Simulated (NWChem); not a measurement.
|  | SMILES | formula | geometry optimised at |
|---|---|---|---|
| A | FC=C=CF | C3H2F2 | PBE0/def2-SVP |
| B | F[Si@H](Cl)/C=C\F | C2H3ClF2Si | PBE0/def2-SVP |
| C | [Mo](=[O])(=[O])([F])[NH2] | MoNH2O2F | PBE0/def2-SVP |
| D | BBr | BH2Br | PBE-D3(BJ)/def2-SVP |

Task: Rank by dipole moment, lowest first, as NWChem gives it at B3LYP/def2-SVP; def2 core potentials past Kr. Flexible species stand in one conformer each, which need not be the lowest.

Result: D (0.36 D), A (1.57 D), B (2.45 D), C (3.97 D)
